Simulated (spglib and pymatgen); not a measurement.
# Ag3Au in Pm-3m

Space group Pm-3m (No. 221); a = b = c = 4.1111 Å, α = β = γ = 90.00°

| atom | site | symmetry | x | y | z |
|---|---|---|---|---|---|
| Ag | 3c | 4/mm.m | 0.0000 | 0.5000 | 0.5000 |
| Au | 1a | m-3m | 0.0000 | 0.0000 | 0.0000 |

### Question
Describe the stacking of atomic layers parallel to (110) and the surface mesh of an ideal cut.

### Answer
Surface mesh 4.111 Å × 5.814 Å, angle 90.0°, area 23.90 Å². The stacking repeats (up to a lateral shift) every 2.907 Å. Layers (atoms within 0.1 Å grouped), per mesh:

| layer | height (Å) | atoms | gap to next (Å) |
|---|---|---|---|
| 1 | 0.00 | Ag2 | 1.45 |
| 2 | 1.45 | Ag Au | 1.45 |

Structure: Materials Project mp-1183137, relaxed with DFT. By spglib and pymatgen, symprec 0.01 Å.
